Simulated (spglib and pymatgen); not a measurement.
Rb₂PbO₂: a form to analyse

This cell was written in a non-standard basis with a shifted origin.

```xyz
20
Lattice="11.3474 6.8311 0.0000 7.2722 5.9586 9.7718 -3.7746 -6.8311 0.0000" Properties=species:S:1:pos:R:3 pbc="T T T"
O     11.1861     5.3189     5.6038
O      0.4313    -3.2304     1.7498
O     16.5910    11.1570     8.2637
O      7.4654     3.4496     1.8808
O      9.5532     4.8950     8.0565
O      4.1483    -0.9431     5.3967
O      6.0016     0.8056     2.0078
O      1.6883     0.6545     2.1387
Pb     7.6995     1.6148     3.1970
Pb     5.7676     2.6404     0.6915
Pb    11.1650     3.6621     7.0989
Pb     9.5743     6.5518     6.5615
Rb     0.1496    -0.8025     0.2557
Rb     3.8785     1.5315     3.7013
Rb     3.8224    -0.6902     0.5977
Rb     7.4905     3.4967     6.7706
Rb    -1.7589    -4.1074     0.1873
Rb    13.2488     6.7171     6.8898
Rb     9.6447     4.9454     3.2908
Rb     1.9700    -1.7734     3.6329
```

### Question
Find the space group, the conventional cell and the occupied Wyckoff positions.

### Answer
Triclinic, point group -1, Pearson symbol aP20; the primitive cell holds 20 atoms. Sites, in one of the equivalent choices of origin:

Space group P-1 (No. 2); a = 7.573 Å, b = 7.805 Å, c = 10.416 Å, α = 84.89°, β = 70.38°, γ = 61.08°

| atom | site | symmetry | x | y | z |
|---|---|---|---|---|---|
| Rb | 2i | 1 | 0.0720 | 0.9357 | 0.1798 |
| Rb | 2i | 1 | 0.2405 | 0.2635 | 0.4939 |
| Rb | 2i | 1 | 0.6064 | 0.4301 | 0.1378 |
| Rb | 2i | 1 | 0.0648 | 0.4510 | 0.1728 |
| Pb | 2i | 1 | 0.4024 | 0.0587 | 0.8718 |
| Pb | 2i | 1 | 0.3040 | 0.7080 | 0.4725 |
| O | 2i | 1 | 0.0692 | 0.2131 | 0.9801 |
| O | 2i | 1 | 0.4964 | 0.8073 | 0.0065 |
| O | 2i | 1 | 0.1970 | 0.5956 | 0.3533 |
| O | 2i | 1 | 0.3417 | 0.4850 | 0.6255 |

The structure is the DFT-relaxed one (GGA, GGA+U or r2SCAN) of Materials Project entry mp-504598. Worked out with spglib and pymatgen to 0.01 Å.
